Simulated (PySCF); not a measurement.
Gas-phase reaction: BH + 2 O → HBO2

Computed with PySCF and rigid-rotor harmonic-oscillator thermochemistry at 1 bar. Table values come from the NASA 1993 polynomials. † marks an energy on the PBE0/def2-TZVP geometry and frequencies; other levels use their own. Open shells (unrestricted): O (multiplicity 3); the rest are closed-shell singlets. Spin-orbit splitting is ignored; it lowers the true energy and changes the entropy of O. The table's entry may be an old estimate for BH, HBO2 (not checked at source).

PBE0/def2-SVP† gives ΔH°(298 K) = -1513.5 kJ.

**Question.** What does PBE0/def2-TZVP give, and where does the table lie?

**Answer.** PBE0/def2-TZVP: -1490.0 kJ. Table: -1501.6 kJ.
